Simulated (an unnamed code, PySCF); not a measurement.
Gas-phase reaction in SMILES: C[SiH2]O[SiH2] -> [CH2][SiH2]O[SiH3]

Wanted: isomerisation energy (electronic), in kcal/mol. Conventions: spin-orbit terms left out; no dispersion term unless named; UHF or UKS for open shells; valence correlation only; non-relativistic. Basis-set limits of correlation are two-point, X^-3; Hartree-Fock from the larger set. First-principles rows: single points at B3LYP-D3(BJ) geometries (unnamed code).

| species | coefficient | E at BP86/def2-SVP (PySCF), Eh | E at PBE/def2-TZVPD (unnamed code), Eh |
|---|---|---|---|
| C[SiH2]O[SiH2] | -1 | -696.32871 | -696.18207 |
| [CH2][SiH2]O[SiH3] | +1 | -696.30508 | -696.15852 |

Coupled cluster (unnamed code) is a level with limits of its own, used here on species with T1 under 0.025 (0.045 for open shells) and stable references: CCSD(T)/CBS(cc-pV(T+d)Z,cc-pV(Q+d)Z). Value to compare with, CCSD(T)/CBS(cc-pV(T+d)Z,cc-pV(Q+d)Z) (unnamed code): 10.6 kcal/mol. 1 Eh = 627.5095 kcal/mol.

Compute it at each level from the table, and compare with CCSD(T)/CBS(cc-pV(T+d)Z,cc-pV(Q+d)Z) (unnamed code).


- BP86/def2-SVP: the sum of coefficient times E is 0.02363 Eh, or 14.83 kcal/mol. Result: 14.8 kcal/mol. Its difference against CCSD(T)/CBS(cc-pV(T+d)Z,cc-pV(Q+d)Z) (unnamed code) is 4.2 kcal/mol.
- PBE/def2-TZVPD: the sum of coefficient times E is 0.02355 Eh, or 14.78 kcal/mol. Result: 14.8 kcal/mol. Its difference against CCSD(T)/CBS(cc-pV(T+d)Z,cc-pV(Q+d)Z) (unnamed code) is 4.2 kcal/mol.
